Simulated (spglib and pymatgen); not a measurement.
A powder of Nd(NiAs)$_{2}$ is tetragonal.

Simulated powder pattern, Ag Kα, λ = 0.560885 Å (kinematic, ideal powder, no thermal factors, no anomalous dispersion; the 18 strongest lines at most, above 1 %, up to 2θ = 30°):

| 2θ (°) | I/Imax (%) |
|---|---|
| 8.55 | 5.6 |
| 11.19 | 25 |
| 12.59 | 100 |
| 12.96 | 81 |
| 13.06 | 4.8 |
| 15.85 | 67 |
| 17.23 | 10 |
| 18.18 | 22 |
| 20.30 | 54 |
| 20.59 | 5.0 |
| 22.49 | 24 |
| 22.66 | 28 |
| 24.21 | 19 |
| 25.19 | 5.8 |
| 25.86 | 13 |
| 26.05 | 20 |
| 26.29 | 6.5 |
| 29.07 | 5.3 |

Problem. What lattice and cell parameters give these lines?

Solution. Centring I, a = b = 4.067 Å, c = 9.865 Å, α = β = γ = 90.00°. Lines: 8.55° (101), 11.19° (110), 12.59° (103), 12.96° (112), 13.06° (004), 15.85° (200), 17.23° (114), 18.18° (105), 20.30° (213), 20.59° (204), 22.49° (220), 22.66° (116), 24.21° (215), 25.19° (310), 25.86° (303), 26.05° (312), 26.29° (008), 29.07° (305). The structure behind the pattern has space group I4/mmm (No. 139); the lines alone need not fix it.

Structure: Materials Project mp-567723, relaxed with DFT. Worked out with spglib and pymatgen to 0.01 Å.
